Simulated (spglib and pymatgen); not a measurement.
An unreduced description of a crystal follows.

```
Cs2TlAsF6
1.0
   -8.75361     1.95765     7.56515
   -0.63063    -2.90338     6.08845
   -1.97789     6.41460    -0.91510
As Cs F Tl
1 2 6 1
Cartesian
 -4.41345   4.05354   5.48123
 -6.75951   3.81711   8.89463
 -2.06739   4.28997   2.06783
 -5.04416   3.58443   3.55608
 -5.31790   2.32413   6.19896
 -1.53111  -0.63165   5.67860
 -1.17423   1.01143   2.23302
 -2.65044   2.99850   5.16072
 -6.17646   5.10858   5.80173
 -8.47494   6.48406   6.21958
```

Q: Determine the space group and list the independent atoms.

A: Cubic, point group m-3m, Pearson symbol cF40; the primitive cell holds 10 atoms. Sites, in one of the equivalent choices of origin:

Space group Fm-3m (No. 225); a = b = c = 9.5809 Å, α = β = γ = 90.00°

| atom | site | symmetry | x | y | z |
|---|---|---|---|---|---|
| Cs | 8c | -43m | 0.2500 | 0.2500 | 0.2500 |
| Tl | 4b | m-3m | 0.5000 | 0.5000 | 0.5000 |
| As | 4a | m-3m | 0.0000 | 0.0000 | 0.0000 |
| F | 24e | 4m.m | 0.0000 | 0.0000 | 0.2170 |

Structure: Materials Project mp-1112503, relaxed with DFT. By spglib and pymatgen, symprec 0.01 Å.
